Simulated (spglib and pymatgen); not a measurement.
The cell below is in an arbitrary setting: basis, origin, orientation and order of atoms are not standard.

```yaml
crystal:
  lattice:
    - [-2.38675, -1.31839, 1.00394]
    - [4.01269, -5.54453, 2.25853]
    - [-5.24571, 8.42391, 7.00084]
  atoms:
    - { symbol: B, position: [0.62038, 0.43432, 0.83002] }
    - { symbol: B, position: [0.62038, 0.20158, 0.33002] }
    - { symbol: B, position: [0.35593, 0.70630, 0.59447] }
    - { symbol: B, position: [0.81083, 0.25140, 0.63957] }
    - { symbol: B, position: [0.81083, 0.00360, 0.13957] }
    - { symbol: B, position: [0.54638, 0.50832, 0.40402] }
    - { symbol: B, position: [0.35593, 0.45850, 0.09447] }
    - { symbol: B, position: [0.54638, 0.27558, 0.90402] }
    - { symbol: Cr, position: [0.94477, 0.80137, 0.50563] }
    - { symbol: Cr, position: [0.22287, 0.27988, 0.22753] }
    - { symbol: Cr, position: [0.22287, 0.15104, 0.72753] }
    - { symbol: Cr, position: [0.94389, 0.43002, 0.50651] }
    - { symbol: Cr, position: [0.22199, 0.52415, 0.72841] }
    - { symbol: Cr, position: [0.94389, 0.55886, 0.00651] }
    - { symbol: Cr, position: [0.94477, 0.18575, 0.00563] }
    - { symbol: Cr, position: [0.22199, 0.90853, 0.22841] }
    - { symbol: Ir, position: [0.47802, 0.83650, 0.97238] }
    - { symbol: Ir, position: [0.68874, 0.62578, 0.26166] }
    - { symbol: Ir, position: [0.47802, 0.08412, 0.47238] }
    - { symbol: Ir, position: [0.68874, 0.87340, 0.76166] }
```

Q: Find the space group, the conventional cell and the occupied Wyckoff positions.

A: Orthorhombic, point group mmm, Pearson symbol oP20; the primitive cell holds 20 atoms. Sites, in one of the equivalent choices of origin:

Space group Pnnm (No. 58); a = 7.2073 Å, b = 9.3330 Å, c = 2.9056 Å, α = β = γ = 90.00°

```json
[
 {"atom": "Cr", "site": "4g", "symmetry": "..m", "x": "0.3078", "y": "0.3614", "z": "0.0000"},
 {"atom": "Cr", "site": "4g", "symmetry": "..m", "x": "0.0644", "y": "0.6395", "z": "0.0000"},
 {"atom": "B", "site": "4g", "symmetry": "..m", "x": "0.6164", "y": "0.0370", "z": "0.0000"},
 {"atom": "B", "site": "4g", "symmetry": "..m", "x": "0.6239", "y": "0.2274", "z": "0.0000"},
 {"atom": "Ir", "site": "4g", "symmetry": "..m", "x": "0.1238", "y": "0.1054", "z": "0.0000"}
]
```

Coordinates from mp-1188995 of the Materials Project (computed, not measured). Worked out with spglib and pymatgen to 0.01 Å.
